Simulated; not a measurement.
# Gaps and forces of twisted h-SiC/h-AlN monolayer on bilayer, 27.80° (78 atoms) up the ladder of functionals, part 2 of 3

What does exact exchange change in twisted h-SiC/h-AlN monolayer on bilayer, 27.80° (78 atoms)?

Kohn-Sham DFT, PBE+D4, PAW (set soft_2), plane waves.

The cell: 26 Si, 26 C, 13 Al and 13 N. Only the Γ point is sampled, in a cell whose shortest periodic width is 10 Å.

So far. Step 3 (Functional HSE06+D4): Forces differ from the reference by 16 meV/Å r.m.s., 4.9 % of their size; the gap by +0.84 eV. It took 4 min and 19 cycles; the reference's time can't be set against it, since the two runs asked for unlike analyses. The program warns that the dispersion model switches parameters near this geometry, so part of the change in forces and pressure may be an artefact.

### 4. Functional r2SCAN+D4 (500 eV)

The meta-GGA r2SCAN uses the kinetic energy density as well as the density and its gradient. Besides, the parameters of the dispersion term change with the functional and the cutoff goes from 420 to 500 eV.

This step: Kohn-Sham DFT, r2SCAN+D4, PAW (set soft_2), plane waves.

input.yaml

```yaml
crystal:
  lattice:
    - [11.2313, 0.0, 0.0]
    - [-5.61565, 9.72659, 0.0]
    - [0.0, 0.0, 18.58]
  atoms:
    [... the 78 atom lines of step 2 ...]
kpoints:
  mp_grid: { grid: [1, 1, 1] }
hamiltonian:
  xc: r2scan
  dispersion: d4
scf:
  occupations: { method: fixed }
output:
  forces: true
  populations: true
  dos:
    method: { smearing: { sigma: 0.08 } }
    de: 0.1
    projected:
      site_lists:
        Al: [Al]
        C: [C]
        "N": ["N"]
        Si: [Si]
        layer_1: [0, 1, 2, 3, 4, 5, 6, 7, 8, 9, 10, 11, 12, 13, 14, 15, 16, 17, 18, 19, 20, 21, 22, 23, 24, 25]
        layer_2: [26, 27, 28, 29, 30, 31, 32, 33, 34, 35, 36, 37, 38, 39, 40, 41, 42, 43, 44, 45, 46, 47, 48, 49, 50, 51]
        layer_3: [52, 53, 54, 55, 56, 57, 58, 59, 60, 61, 62, 63, 64, 65, 66, 67, 68, 69, 70, 71, 72, 73, 74, 75, 76, 77]
  eigenvalues: true
```

Started as:

```sh
$ dft run input.yaml --threads 4 --pin off --max-ram 8192MiB --backend cpu --events-out ev --progress --plain --runs-dir out
```

Log:

```text
[...]
Crystal: 78 atoms, lattice volume = 2029.721 Å³
Basis set: ecut = 500 eV, 51697 PW (Γ), exchange–correlation on 360×360×576 points (64 copies of the dense FFT grid, shifted against one another)
Bands: 234, of which v1, the nominal top of the filled ones, is band 156 counted from 1 (155 counted from 0)
Symmetry: 1 space group operations
[...]
k-points: 1
[...]
SCF iter   1: F=—  HF=-35206.530215 eV  |F-HF|=—  |Δ(HF+E_count)|=         —  Δρ=5.25e-3  dr2=7.70e-1  dr2_τ=6.68e0  ethr=1.77e-3  ⟨swp⟩=6.0  Hψ=1049  notcnv=0  defer=73
[...]
SCF iter   8: F=—  HF=-35207.735617 eV  |F-HF|=—  |Δ(HF+E_count)|=   3.48e-7  Δρ=3.03e-6  dr2=1.89e-7  dr2_τ=2.28e-8  ethr=1.03e-9  ⟨swp⟩=2.0  Hψ=317  notcnv=0  defer=72
SCF iter   9: F=-35207.735617 eV  HF=-35207.735617 eV  |F-HF|=9.43e-9  |Δ(HF+E_count)|=   1.43e-7  Δρ=1.03e-6  dr2=3.40e-8  dr2_τ=2.40e-9  ethr=3.21e-11  ⟨swp⟩=25.0  Hψ=2271  notcnv=0
[...]
SCF 1 converged in 9 iterations: F = -35207.735617 eV  dr2 = 3.40e-8
[...]
SCF converged after 9 iterations
Free energy (F): -35207.735617 eV
[...]
Internal energy: -35207.735617 eV  (E = F + TS)
E sigma→0 (E₀):  -35207.735617 eV
Fermi energy:    0.430490 eV
[...]
Σ components = -35207.735617   (vs F -35207.735617, Δ=0.00e0)
--- Forces (eV/Å), atoms counted from 1 ---
  atom   1  Si    -0.37022649    -0.07182298    -0.00495941
  atom   2  C      0.25582512    -0.07266307    -0.02693263
  atom   3  Si    -0.03229539    -0.52788959     0.00084016
  atom   4  C     -0.18509640     0.37972258    -0.08458553
[...]
atom  78  N     -0.06754092    -0.41446444     0.06024498
  max |Σ_I F_I| component: 4.84e-5 eV/Å
--- Band table (eV) ---
[...]
--- Löwdin populations: 78 sites ---
  site symbol       q [e]
     0     Si      2.8443
     1      C      5.0292
     2     Si      2.8486
[...]
77      N      6.1311
  spilling = 0.011925 (of n_electrons = 312.000000)
```

Run time: 68 s. Hardware: 4 threads of Arm Neoverse V1, shared host; peak memory 6.1 GiB.

Forces differ from the reference by 45 meV/Å r.m.s., 14 % of their size; the gap by +0.28 eV. It took 68 s and 9 cycles; the reference's time can't be set against it, since the two runs asked for unlike analyses. The program warns that the dispersion model switches parameters near this geometry, so part of the change in forces and pressure may be an artefact.

### 5. Functional LDA (no dispersion)

LDA has no gradient correction and tends to overbind. Besides, the dispersion term is dropped.

This step: Kohn-Sham DFT, LDA, PAW (set soft_2), plane waves.

input.yaml, as its differences from that of step 4:

```diff
@@ -10,4 +10,3 @@
 hamiltonian:
-  xc: r2scan
-  dispersion: d4
+  xc: lda
 scf:
```

Log:

```text
[...]
Crystal: 78 atoms, lattice volume = 2029.721 Å³
Basis set: ecut = 420 eV, 39681 PW (Γ)
Bands: 234, of which v1, the nominal top of the filled ones, is band 156 counted from 1 (155 counted from 0)
Symmetry: 1 space group operations
[...]
k-points: 1
[...]
SCF iter   1: F=—  HF=-33677.559585 eV  |F-HF|=—  |Δ(HF+E_count)|=         —  Δρ=5.05e-3  dr2=6.41e-1  ethr=1.77e-3  ⟨swp⟩=6.0  Hψ=1021  notcnv=0  defer=73
[...]
SCF iter   8: F=—  HF=-33677.394459 eV  |F-HF|=—  |Δ(HF+E_count)|=   7.20e-8  Δρ=3.20e-6  dr2=2.44e-7  ethr=5.71e-10  ⟨swp⟩=2.0  Hψ=317  notcnv=0  defer=72
SCF iter   9: F=-33677.394459 eV  HF=-33677.394459 eV  |F-HF|=1.27e-9  |Δ(HF+E_count)|=   1.16e-9  Δρ=8.96e-7  dr2=2.57e-8  ethr=3.21e-11  ⟨swp⟩=28.0  Hψ=2175  notcnv=0
SCF 1 converged in 9 iterations: F = -33677.394459 eV  dr2 = 2.57e-8
[...]
SCF converged after 9 iterations
Free energy (F): -33677.394459 eV
[...]
Internal energy: -33677.394459 eV  (E = F + TS)
E sigma→0 (E₀):  -33677.394459 eV
Fermi energy:    0.333775 eV
[...]
Σ components = -33677.394459   (vs F -33677.394459, Δ=0.00e0)
--- Forces (eV/Å), atoms counted from 1 ---
  atom   1  Si    -0.34277971    -0.07662033     0.10868809
  atom   2  C      0.24232439    -0.07200020     0.00330977
  atom   3  Si    -0.04465036    -0.50124307     0.11556864
  atom   4  C     -0.17344228     0.36654219    -0.05025963
[...]
atom  78  N     -0.06670821    -0.39603849     0.05581275
  max |Σ_I F_I| component: 4.93e-3 eV/Å
--- Band table (eV) ---
[...]
--- Löwdin populations: 78 sites ---
  site symbol       q [e]
     0     Si      2.9153
     1      C      4.9634
     2     Si      2.9192
[...]
77      N      6.0584
  spilling = 0.011341 (of n_electrons = 312.000000)
```

It took 20 s on 4 threads; peak memory 1.7 GiB.

Keys that differ from the reference: hamiltonian.dispersion removed and hamiltonian.xc = "lda".

Forces differ from the reference by 34 meV/Å r.m.s., 10 % of their size; the gap by -0.037 eV.

### 6. Functional HSE06+D4, support functions

HSE06 mixes in a quarter of exact exchange at short range, which counters self-interaction, at a higher cost. Besides, the basis becomes support functions.

This step: Kohn-Sham DFT, HSE06+D4, PAW (set soft_2), localised support functions (medium).

input.yaml, as its differences from that of step 5:

```diff
@@ -10,5 +10,9 @@
 hamiltonian:
-  xc: lda
+  xc: hse06
+  dispersion: d4
 scf:
   occupations: { method: fixed }
+  eigensolver: { kind: { support_functions: { accuracy: medium } } }
+  mixing: { beta: 0.4 }
+  max_iter: 150
 output:
@@ -28,2 +32 @@
         layer_3: [52, 53, 54, 55, 56, 57, 58, 59, 60, 61, 62, 63, 64, 65, 66, 67, 68, 69, 70, 71, 72, 73, 74, 75, 76, 77]
-  eigenvalues: true
```

Log:

```text
Warning: scf.eigensolver.kind.support_functions: disabling space-group detection — the functions' gradient is summed over unrotated k-points, so no spatial operation reduces the k-mesh or symmetrises the density; time reversal is kept, so that k and −k are solved as one point where they differ and the mesh holds both, and exact exchange and, on two spinor components, a DFT+U term hold to it where the run has them: [...]
settings of this run that can trade accuracy for cost: scf.eigensolver.kind.support_functions [...]
exact exchange: scf.exx.singularity resolves to wigner_seitz, which cuts the screened interaction at the faces of the exchange supercell's Wigner-Seitz cell, so that each pair interacts once, at the shortest of its separations (the periodic images that this leaves out come, [...]
Engine: dft, aarch64-unknown-linux-gnu
Pseudopotentials: kind: paw
Pseudopotential: Si, paw, valence charge 4, recommended cutoff 420 eV (normal), Si.paw
Pseudopotential: C, paw, valence charge 4, recommended cutoff 420 eV (normal), C.paw
Pseudopotential: Al, paw, valence charge 3, recommended cutoff 420 eV (normal), Al.paw
Pseudopotential: N, paw, valence charge 5, recommended cutoff 420 eV (normal), N.paw
[... 5 lines on functional and potentials left out ...]
Error: memory limit exceeded: the `scf loop` phase needs 11.76 GiB against the run's memory maximum of 8.00 GiB; largest carriers: support functions 10.04 GiB, unmodelled-tail allowance 0.36 GiB, kept support functions 0.29 GiB, support function tables 0.28 GiB, ion tables 0.28 GiB; [...]
with nothing else changed it takes a maximum of at least 11.77 GiB, with nothing to spare, and 12.94 GiB leaves up to a tenth: --max-ram 12.94GiB where that set the maximum, else more of the term that did, and with no share typed, where 12.94 GiB is over 0.88 of the host's memory or its container's limit, [...]
```

Elapsed: 5.6 s, on 4 threads; peak memory 0.58 GiB.

The run ended with an error.

The program's message: “Error: memory limit exceeded: the `scf loop` phase needs 11.76 GiB against the run's memory maximum of 8.00 GiB; largest carriers: support functions 10.04 GiB, unmodelled-tail allowance 0.36 GiB, kept …”

The refusal is over memory: the job needs 11.76 GiB where 8.00 GiB were allowed.

### 7. Functional HSE06+D4, support functions

After the refusal for memory the run is tried again with basis.xc_grid typed, in the hope of saving memory. Against the reference, the functional becomes HSE06, the basis becomes support functions and the exchange-correlation grid changes.

input.yaml, as its differences from that of step 6:

```diff
@@ -32 +32,3 @@
         layer_3: [52, 53, 54, 55, 56, 57, 58, 59, 60, 61, 62, 63, 64, 65, 66, 67, 68, 69, 70, 71, 72, 73, 74, 75, 76, 77]
+basis:
+  xc_grid: 1
```

Log:

```text
Warning: scf.eigensolver.kind.support_functions: disabling space-group detection — the functions' gradient is summed over unrotated k-points, so no spatial operation reduces the k-mesh or symmetrises the density; time reversal is kept, so that k and −k are solved as one point where they differ and the mesh holds both, and exact exchange and, on two spinor components, a DFT+U term hold to it where the run has them: [...]
Warning: support functions under the default level of basis.xc_grid: at basis.xc_grid: 1 exchange and correlation are summed on fewer points, where forces can miss the bounds of the functions' level; take no difference of energies between a run at 1 and one at another level, and run at basis.xc_grid: [...]
settings of this run that can trade accuracy for cost: scf.eigensolver.kind.support_functions [...]
exact exchange: scf.exx.singularity resolves to wigner_seitz, which cuts the screened interaction at the faces of the exchange supercell's Wigner-Seitz cell, so that each pair interacts once, at the shortest of its separations (the periodic images that this leaves out come, [...]
Engine: dft, aarch64-unknown-linux-gnu
Pseudopotentials: kind: paw
Pseudopotential: Si, paw, valence charge 4, recommended cutoff 420 eV (normal), Si.paw
Pseudopotential: C, paw, valence charge 4, recommended cutoff 420 eV (normal), C.paw
Pseudopotential: Al, paw, valence charge 3, recommended cutoff 420 eV (normal), Al.paw
Pseudopotential: N, paw, valence charge 5, recommended cutoff 420 eV (normal), N.paw
[... 5 lines on functional and potentials left out ...]
Error: memory limit exceeded: the `scf loop` phase needs 11.74 GiB against the run's memory maximum of 8.00 GiB; largest carriers: support functions 10.04 GiB, unmodelled-tail allowance 0.36 GiB, kept support functions 0.29 GiB, support function tables 0.28 GiB, density mixer 0.26 GiB; [...]
with nothing else changed it takes a maximum of at least 11.74 GiB, with nothing to spare, and 12.92 GiB leaves up to a tenth: --max-ram 12.92GiB where that set the maximum, else more of the term that did, and with no share typed, where 12.92 GiB is over 0.88 of the host's memory or its container's limit, [...]
```

The job ended after 5.7 s (4 threads; peak memory 0.58 GiB).

The run ended with an error.

The program's message: “Error: memory limit exceeded: the `scf loop` phase needs 11.74 GiB against the run's memory maximum of 8.00 GiB; largest carriers: support functions 10.04 GiB, unmodelled-tail allowance 0.36 GiB, kept …”

The refusal is over memory: the job needs 11.74 GiB where 8.00 GiB were allowed.

### 8. Functional PBE0+D4

PBE0 mixes in a quarter of exact exchange at all ranges. Besides, the parameters of the dispersion term change with the functional.

This step: Kohn-Sham DFT, PBE0+D4, PAW (set soft_2), plane waves.

input.yaml, the sections that differ from step 7:

```yaml
hamiltonian:
  xc: pbe0
  dispersion: d4
scf:
  occupations: { method: fixed }
output:
  forces: true
  populations: true
  dos:
    method: { smearing: { sigma: 0.08 } }
    de: 0.1
    projected:
      site_lists:
        Al: [Al]
        C: [C]
        "N": ["N"]
        Si: [Si]
        layer_1: [0, 1, 2, 3, 4, 5, 6, 7, 8, 9, 10, 11, 12, 13, 14, 15, 16, 17, 18, 19, 20, 21, 22, 23, 24, 25]
        layer_2: [26, 27, 28, 29, 30, 31, 32, 33, 34, 35, 36, 37, 38, 39, 40, 41, 42, 43, 44, 45, 46, 47, 48, 49, 50, 51]
        layer_3: [52, 53, 54, 55, 56, 57, 58, 59, 60, 61, 62, 63, 64, 65, 66, 67, 68, 69, 70, 71, 72, 73, 74, 75, 76, 77]
  eigenvalues: true
# crystal, kpoints: as in step 7
# basis: removed
```

Log:

```text
[...]
Crystal: 78 atoms, lattice volume = 2029.721 Å³
Basis set: ecut = 420 eV, 39681 PW (Γ), exchange–correlation on 160×160×250 points (8 copies of the dense FFT grid, shifted against one another)
Bands: 234, of which v1, the nominal top of the filled ones, is band 156 counted from 1 (155 counted from 0)
Symmetry: 1 space group operations
[...]
k-points: 1
[...]
SCF iter   1: F=—  HF=-35058.412900 eV  |F-HF|=—  |Δ(HF+E_count)|=         —  Δρ=2.56e-3  dr2=2.20e-1  ethr=1.77e-3  ⟨swp⟩=12.0  Hψ=1453  notcnv=0
[...]
SCF iter   5: F=—  HF=-35058.422366 eV  |F-HF|=—  |Δ(HF+E_count)|=   1.29e-3  Δρ=1.71e-4  dr2=6.54e-4  ethr=1.44e-6  ⟨swp⟩=9.0  Hψ=728  notcnv=0
SCF iter   6: F=-35058.422850 eV  HF=-35058.422853 eV  |F-HF|=3.21e-6  |Δ(HF+E_count)|=   4.87e-4  Δρ=5.76e-5  dr2=1.18e-4  ethr=2.10e-7  ⟨swp⟩=9.0  Hψ=832  notcnv=0
SCF 1 stopped early in 6 iterations: F = -35058.422850 eV  dr2 = 1.18e-4
[...]
Exchange kernel: α = 0.2500, full range, Wigner–Seitz truncation, v(0) = 5323.4571 eV·Å³, q-mesh 1×1×1, nearest image of the exchange supercell L = 11.23 Å, pair-density grid 50×50×90, without the augmentation charges, whose exchange is taken in its separable form (sized by the pseudopotential files, 72×72×125 at the most)
Frozen-core exchange: fock
SCF iter   1: F=—  HF=-35085.157616 eV  |F-HF|=—  |Δ(HF+E_count)|=         —  Δρ=3.94e-3  dr2=2.87e-1  ethr=3.79e-7  ⟨swp⟩=15.0  Hψ=1725  notcnv=0
[...]
SCF iter   8: F=-35085.234006 eV  HF=-35085.234010 eV  |F-HF|=4.05e-6  |Δ(HF+E_count)|=   5.31e-5  Δρ=1.09e-5  dr2=2.49e-5  ethr=1.52e-9  ⟨swp⟩=4.0  Hψ=1282  notcnv=0
SCF 2 stopped early in 8 iterations: F = -35085.234006 eV  dr2 = 2.49e-5
[...]
hybrid outer 1: dexx = +2.269e-1 eV, tail = 6.23e-5 eV
[...]
Frozen-core exchange: fock
SCF iter   1: F=—  HF=-35085.233454 eV  |F-HF|=—  |Δ(HF+E_count)|=         —  Δρ=1.39e-5  dr2=3.98e-6  ethr=9.99e-8  ⟨swp⟩=7.0  Hψ=553  notcnv=0
[...]
SCF iter   5: F=-35085.233456 eV  HF=-35085.233456 eV  |F-HF|=1.18e-8  |Δ(HF+E_count)|=  2.76e-10  Δρ=6.24e-7  dr2=1.45e-8  ethr=2.44e-11  ⟨swp⟩=6.0  Hψ=711  notcnv=0  defer=7
SCF 3 converged in 5 iterations: F = -35085.233456 eV  dr2 = 1.45e-8
[...]
Free energy (F): -35085.233456 eV
Frozen-core exchange: fock
[...]
Internal energy: -35085.233456 eV  (E = F + TS)
E sigma→0 (E₀):  -35085.233456 eV
Fermi energy:    -0.341194 eV
[...]
Σ components = -35085.233456   (vs F -35085.233456, Δ=0.00e0)
--- Forces (eV/Å), atoms counted from 1 ---
  atom   1  Si    -0.39545283    -0.06058340     0.13243332
  atom   2  C      0.25997152    -0.07282655     0.00225406
  atom   3  Si    -0.01236978    -0.54548988     0.13352452
  atom   4  C     -0.18821863     0.38480322    -0.06220824
[...]
atom  78  N     -0.07008623    -0.40687268     0.04229025
  max |Σ_I F_I| component: 1.30e-4 eV/Å
--- Band table (eV) ---
[...]
--- Löwdin populations: 78 sites ---
  site symbol       q [e]
     0     Si      2.8397
     1      C      5.0303
     2     Si      2.8434
[...]
77      N      6.1268
  spilling = 0.012169 (of n_electrons = 312.000000)
```

Elapsed: 4 min, on 4 threads; peak memory 4.2 GiB; 15 min of CPU time.

Forces differ from the reference by 16 meV/Å r.m.s., 4.8 % of their size; the gap by +1.6 eV. It took 4 min and 19 cycles; the reference's time can't be set against it, since the two runs asked for unlike analyses. The program warns that the dispersion model switches parameters near this geometry, so part of the change in forces and pressure may be an artefact.

### 9. Functional PBEsol+D4

PBEsol restores the gradient expansion of exchange for slowly varying densities and usually gives shorter bonds in solids than PBE. Besides, the parameters of the dispersion term change with the functional.

This step: Kohn-Sham DFT, PBEsol+D4, PAW (set soft_2), plane waves.

input.yaml, as its differences from that of step 8:

```diff
@@ -10,3 +10,3 @@
 hamiltonian:
-  xc: pbe0
+  xc: pbesol
   dispersion: d4
```

Log:

```text
[...]
Crystal: 78 atoms, lattice volume = 2029.721 Å³
Basis set: ecut = 420 eV, 39681 PW (Γ), exchange–correlation on 160×160×250 points (8 copies of the dense FFT grid, shifted against one another)
Bands: 234, of which v1, the nominal top of the filled ones, is band 156 counted from 1 (155 counted from 0)
Symmetry: 1 space group operations
[...]
k-points: 1
[...]
SCF iter   1: F=—  HF=-34328.382969 eV  |F-HF|=—  |Δ(HF+E_count)|=         —  Δρ=5.19e-3  dr2=6.89e-1  ethr=1.77e-3  ⟨swp⟩=6.0  Hψ=1020  notcnv=0  defer=73
[...]
SCF iter   8: F=—  HF=-34328.238252 eV  |F-HF|=—  |Δ(HF+E_count)|=   5.71e-7  Δρ=3.62e-6  dr2=3.75e-7  ethr=7.57e-10  ⟨swp⟩=2.0  Hψ=317  notcnv=0  defer=72
SCF iter   9: F=-34328.238252 eV  HF=-34328.238252 eV  |F-HF|=2.15e-8  |Δ(HF+E_count)|=   8.39e-8  Δρ=1.11e-6  dr2=4.45e-8  ethr=3.21e-11  ⟨swp⟩=25.0  Hψ=2241  notcnv=0
[...]
SCF 1 converged in 9 iterations: F = -34328.238252 eV  dr2 = 4.45e-8
[...]
SCF converged after 9 iterations
Free energy (F): -34328.238252 eV
[...]
Internal energy: -34328.238252 eV  (E = F + TS)
E sigma→0 (E₀):  -34328.238252 eV
Fermi energy:    0.515166 eV
[...]
Σ components = -34328.238252   (vs F -34328.238252, Δ=0.00e0)
--- Forces (eV/Å), atoms counted from 1 ---
  atom   1  Si    -0.37373653    -0.06489686     0.17826976
  atom   2  C      0.24380067    -0.07623485    -0.01344757
  atom   3  Si    -0.03394279    -0.52621329     0.18185439
  atom   4  C     -0.17533489     0.37141378    -0.06686590
[...]
atom  78  N     -0.06888616    -0.41754877     0.07396264
  max |Σ_I F_I| component: 4.79e-5 eV/Å
--- Band table (eV) ---
[...]
--- Löwdin populations: 78 sites ---
  site symbol       q [e]
     0     Si      2.9066
     1      C      4.9716
     2     Si      2.9105
[...]
77      N      6.0683
  spilling = 0.011439 (of n_electrons = 312.000000)
```

Elapsed: 22 s, on 4 threads; peak memory 1.9 GiB.

Forces differ from the reference by 19 meV/Å r.m.s., 5.7 % of their size; the gap by -0.033 eV. The program warns that the dispersion model switches parameters near this geometry, so part of the change in forces and pressure may be an artefact.

(Continued in part 3 of 3.)

[Logs are printed without paths, hosts, clocks, repeated set-up lines and the standing remarks that a program may print on its own settings, such as how far it seeks lower states.]

[Hosts, paths, dates, database ids (printed as entryN), source tags and the programs' standing remarks are cut or masked in the printed files.]
